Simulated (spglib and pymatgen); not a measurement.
Given:

```
Ag2Br3
1.0
    3.46969     2.00323     6.33392
   -3.46969     2.00323     6.33392
    0.00000    -4.00645     6.33392
Ag Br
4 6
Direct
  0.33980   0.33980   0.33980
  0.66020   0.66020   0.66020
  0.16020   0.16020   0.16020
  0.83980   0.83980   0.83980
  0.75000   0.42776   0.07224
  0.25000   0.57224   0.92776
  0.07224   0.75000   0.42776
  0.92776   0.25000   0.57224
  0.42776   0.07224   0.75000
  0.57224   0.92776   0.25000
```

Determine the space group and list the independent atoms.

Trigonal, point group -3m, Pearson symbol hR10, corundum structure; the primitive cell holds 10 atoms. Sites, in one of the equivalent choices of origin:

Space group R-3c, hexagonal axes (No. 167); a = 6.9394 Å, b = 6.9394 Å, c = 19.0018 Å, α = 90.00°, β = 90.00°, γ = 120.00°

| atom | site | symmetry | x | y | z |
|---|---|---|---|---|---|
| Ag | 12c | 3. | 0.0000 | 0.0000 | 0.1602 |
| Br | 18e | .2 | 0.3222 | 0.3222 | 0.2500 |

The structure is the DFT-relaxed one (GGA, GGA+U or r2SCAN) of Materials Project entry mp-862982. Analysis: spglib and pymatgen, 0.01 Å.
